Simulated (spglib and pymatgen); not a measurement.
Space group Cmce (No. 64); a = 5.4585 Å, b = 10.4318 Å, c = 11.6137 Å, α = 90.00°, β = 90.00°, γ = 90.00°

```
atom  site  symmetry       x       y       z
----  ----  --------  ------  ------  ------
Ca      8f       m..  0.0000  0.4520  0.3557
Ca      8f       m..  0.0000  0.1395  0.4233
Cr      8f       m..  0.0000  0.2519  0.1618
N       8f       m..  0.0000  0.1571  0.0370
N       8f       m..  0.0000  0.4164  0.1343
N       8e       .2.  0.2500  0.2036  0.2500
```

**Question.** Do the factor-group analysis of the Γ-point phonons.

**Answer.** Point group mmm, 24 atoms in the primitive cell, 72 modes. Γ = 11Ag + 7B1g + 6B2g + 12B3g + 6Au + 12B1u + 11B2u + 7B3u. Acoustic: B1u + B2u + B3u. IR active: 11B1u + 10B2u + 6B3u. Raman active: 11Ag + 7B1g + 6B2g + 12B3g. Silent: 6Au. (Labels as in phonopy's character tables, standard setting.)

**Question.** Can this crystal be polar, piezoelectric or chiral, and how many independent tensor components has it?

**Answer.** 
| Quantity | Result |
|---|---|
| Point group | mmm |
| Centre of inversion | yes |
| Chiral (Sohncke) group | no |
| Spontaneous polarisation | forbidden |
| Dielectric tensor | 3 independent; non-zero ε11, ε22, ε33 |
| Piezoelectric tensor | all zero |
| Elastic tensor | 9 independent; non-zero C11, C12, C13, C22, C23, C33, C44, C55, C66 |

(Cartesian frame: a along x, b in the xy plane; Voigt indices.)

The structure is the DFT-relaxed one (GGA, GGA+U or r2SCAN) of Materials Project entry mp-1029550. By spglib and pymatgen, symprec 0.01 Å.
